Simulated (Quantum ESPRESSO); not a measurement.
# Cs$_{2}$KSbCl$_{6}$ (Fm-3m) under strain

```yaml
crystal:
  lattice:
    - [0.00000, 5.69479, 5.69479]
    - [5.69479, 0.00000, 5.69479]
    - [5.69479, 5.69479, 0.00000]
  atoms:
    - { symbol: K, position: [0.50000, 0.50000, 0.50000] }
    - { symbol: Cs, position: [0.75000, 0.75000, 0.75000] }
    - { symbol: Cs, position: [0.25000, 0.25000, 0.25000] }
    - { symbol: Sb, position: [0.00000, 0.00000, 0.00000] }
    - { symbol: Cl, position: [0.76586, 0.23414, 0.23414] }
    - { symbol: Cl, position: [0.23414, 0.76586, 0.76586] }
    - { symbol: Cl, position: [0.23414, 0.76586, 0.23414] }
    - { symbol: Cl, position: [0.76586, 0.23414, 0.76586] }
    - { symbol: Cl, position: [0.23414, 0.23414, 0.76586] }
    - { symbol: Cl, position: [0.76586, 0.76586, 0.23414] }
```
The geometry is a computed Materials Project entry, not a measured one. It is Cs2KSbCl6 in Fm-3m; whether this form has been observed was not checked. Stability against distortions was not tested.

Isotropic strain: all lattice vectors are scaled together, so the volume changes by about three times as much; fractional positions kept.

Method: field gradients by the PAW reconstruction of the field gradient on a scalar-relativistic PBE ground state (a modified build of Quantum ESPRESSO, JTH datasets), 25 Ha, k-mesh 4×4×4 through Γ. Values are those of the named site's first atom. Cores are frozen. Against all-electron runs on small test molecules, this scheme's |Vzz| missed by +10 % on K, −3 to −9 % on Cl. Cs, Sb had no test against all-electron runs. Spin–orbit coupling is left out, a limit on Cs, Sb.

Unchanged cell: Vzz Cl (a.u.) = 1.007.

Task: How do these values move along the path (lattice scale factor: 0.98, 1.02)?

Result: 
```
lattice scale factor  Vzz Cl (a.u.)
--------------------  -------------
0.98                          0.928
1                             1.007
1.02                          1.082
```
